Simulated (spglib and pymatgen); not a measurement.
# Sr in P6₃/mmc

Space group P6₃/mmc (No. 194); a = 4.3012 Å, b = 4.3012 Å, c = 7.0446 Å, α = 90.00°, β = 90.00°, γ = 120.00°

| atom | site | symmetry | x | y | z |
|---|---|---|---|---|---|
| Sr | 2c | -6m2 | 0.3333 | 0.6667 | 0.2500 |

In a 2×2×2 supercell of the conventional cell, repeated periodically, the Sr atom at (0.3333, 0.6667, 0.2500) of the first cell is replaced by Sc; no atom relaxes.

Task: Give the symmetry of the changed crystal and its independent sites.

Result: Hexagonal, point group -6m2 (order 12, from 24), Pearson symbol hP16. (No energy is implied.) Sites in one of the equivalent settings:

Space group P-6m2 (No. 187); a = b = 8.6024 Å, c = 14.0891 Å, α = β = 90.00°, γ = 120.00°

| atom | site | symmetry | x | y | z |
|---|---|---|---|---|---|
| Sc | 1a | -6m2 | 0.0000 | 0.0000 | 0.0000 |
| Sr | 1b | -6m2 | 0.0000 | 0.0000 | 0.5000 |
| Sr | 3j | mm2 | 0.0000 | 0.5000 | 0.0000 |
| Sr | 3k | mm2 | 0.5000 | 0.5000 | 0.5000 |
| Sr | 6n | .m. | 0.1667 | 0.3333 | 0.2500 |
| Sr | 2i | 3m. | 0.6667 | 0.3333 | 0.2500 |

The structure is the DFT-relaxed one (GGA, GGA+U or r2SCAN) of Materials Project entry mp-139. Worked out with spglib and pymatgen to 0.01 Å.
